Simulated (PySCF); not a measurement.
Gas-phase reaction: SnBr4 + 2 H2 = SnH4 + 2 Br2

Computed with PySCF (xtb for GFN2) and rigid-rotor harmonic-oscillator thermochemistry at 1 bar. † marks an energy on the PBE0/def2-TZVP geometry and frequencies; other levels use their own. MP2 and CCSD(T) freeze the core. All species are closed-shell singlets. B3LYP is the form with VWN-RPA correlation. Sn: scalar-relativistic def2 core potential, no spin-orbit coupling. Br: all electrons, no relativistic terms. MP2 isn't extrapolated to the basis-set limit; its ΔH°(298 K) is 589.1 kJ in def2-SVP and 585.3 kJ in def2-TZVPP. CCSD(T) isn't extrapolated to the basis-set limit. The harmonic model lacks anharmonicity and excited electronic states, which grow with temperature; levels with a mode under 35 cm⁻¹ are left out. Soft modes under 120 cm⁻¹ make the harmonic entropy rough for SnBr4.

ΔH° and ΔS° at 298 K: B3LYP/def2-TZVP† 507 kJ, 43 J/K; CCSD(T)/def2-SVP† 540 kJ, 43 J/K; GFN2-xTB 385 kJ, 23 J/K; MP2/def2-TZVPP† 585 kJ, 43 J/K; PBE/def2-TZVP† 507 kJ, 43 J/K.

**Question.** With the heat capacities included, give log10 K (1 bar) at 500, 1200, 1400, 2000, 2500 K from B3LYP/def2-TZVP†, CCSD(T)/def2-SVP†, GFN2-xTB, MP2/def2-TZVPP†, PBE/def2-TZVP†.

**Answer.** 
```tsv
T (K)	B3LYP/def2-TZVP†	CCSD(T)/def2-SVP†	GFN2-xTB	MP2/def2-TZVPP†	PBE/def2-TZVP†
500	-50.9	-54.3	-39.2	-59.1	-50.9
1200	-20.6	-22.0	-16.4	-24.0	-20.6
1400	-17.5	-18.8	-14.0	-20.5	-17.5
2000	-12.0	-12.9	-9.9	-14.0	-12.0
2500	-9.4	-10.1	-7.9	-11.0	-9.4
```
